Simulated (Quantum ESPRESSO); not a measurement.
Cs2InSbBr6, space group Fm-3m (No. 225):

```yaml
crystal:
  lattice:
    - [0.00000, 5.91747, 5.91747]
    - [5.91747, 0.00000, 5.91747]
    - [5.91747, 5.91747, 0.00000]
  atoms:
    - { symbol: Cs, position: [0.75000, 0.75000, 0.75000] }
    - { symbol: Cs, position: [0.25000, 0.25000, 0.25000] }
    - { symbol: In, position: [0.50000, 0.50000, 0.50000] }
    - { symbol: Sb, position: [0.00000, 0.00000, 0.00000] }
    - { symbol: Br, position: [0.76054, 0.23946, 0.23946] }
    - { symbol: Br, position: [0.23946, 0.76054, 0.76054] }
    - { symbol: Br, position: [0.23946, 0.76054, 0.23946] }
    - { symbol: Br, position: [0.76054, 0.23946, 0.76054] }
    - { symbol: Br, position: [0.23946, 0.23946, 0.76054] }
    - { symbol: Br, position: [0.76054, 0.76054, 0.23946] }
```
The geometry is a computed Materials Project entry, not a measured one. It is Cs2InSbBr6 in Fm-3m; whether this form has been observed was not checked. Stability against distortions was not tested.

| site | Wyckoff letter | site symmetry |
|---|---|---|
| Cs | c | -43m |
| In | b | m-3m |
| Sb | a | m-3m |
| Br | e | 4mm |

Cores are frozen. Against all-electron runs on small test molecules, this scheme's |Vzz| missed by −5 % on Br.

Task: Where does symmetry force the field gradient to vanish or to be axial, and what does the PAW reconstruction of the field gradient on a scalar-relativistic PBE ground state (a modified build of Quantum ESPRESSO, JTH datasets) give?

Result: 
| site | by symmetry | Vzz (a.u.) | η_Q |
|---|---|---|---|
| Cs | vanishes (cubic site) | 0 | – |
| In | vanishes (cubic site) | 0 | – |
| Sb | vanishes (cubic site) | 0 | – |
| Br | axial, η = 0 (an axis of order 3 or more) | 2.836 | 0.00 |
